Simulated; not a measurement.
Input file for the program: R-BLYP/def2-TZVPP on ClHSeTe (SMILES Cl[Te][SeH]), a point of a torsion scan. Elements past Kr take the def2 small-core potentials; no spin–orbit coupling.

Input for the program:
```yaml
crystal:
  periodic: [false, false, false]
  atoms:
    - {symbol: Cl, position_ang: [2.05891177, -0.71897555, 0.12827985]}
    - {symbol: Te, position_ang: [0.86591670, 1.23038633, -0.31410666]}
    - {symbol: Se, position_ang: [-1.37959637, 0.37896515, 0.44057708]}
    - {symbol: H, position_ang: [-2.11676790, 1.20596946, -0.48568189]}
basis:
  gaussian:
    orbitals: def2-TZVPP
hamiltonian:
  xc: {name: BLYP}
scf: {lower_state_search: off}
```

It printed:

```
WARN dft: RAYON_NUM_THREADS=1 ignored (pool sized by the plan → 1); use --threads N
Functional definition: BLYP
these checks for a lower state are left out or cut short: stability, starts, cluster_reference, orbital_swaps, neighbouring_geometries, increment
integrals: 0.08 GiB planned
1126 factors; their error is unknown
mean field: 0.50 GiB planned
mean field evaluation 1: about -85181.9031 eV, gradient 2.0e1 eV
mean field evaluation 2: about -85179.3271 eV, gradient 3.5e1 eV
mean field evaluation 4: about -85182.9518 eV, gradient 1.6e0 eV
mean field evaluation 8: about -85182.7979 eV, gradient 5.8e-1 eV
mean field evaluation 16: about -85182.7980 eV, gradient 7.2e-5 eV
mean field -85182.79803974 eV, -3130.4100889862 hartree, gradient 2.8e-6 eV, S^2 0.000000; 0 other end points of the search recorded, 0 dependent functions left out
reference -85182.79834852 eV, -3130.4101003335 hartree; 38, 38 occupied and 116, 116 virtual orbitals, 1126 factors
Total energy: -85182.79834852 eV, -3130.4101003335 hartree
Checks for a lower state left out: stability, starts, cluster_reference, orbital_swaps, neighbouring_geometries, increment
```

The run converged.

Cost: about 1.9 core-seconds (a rough figure).
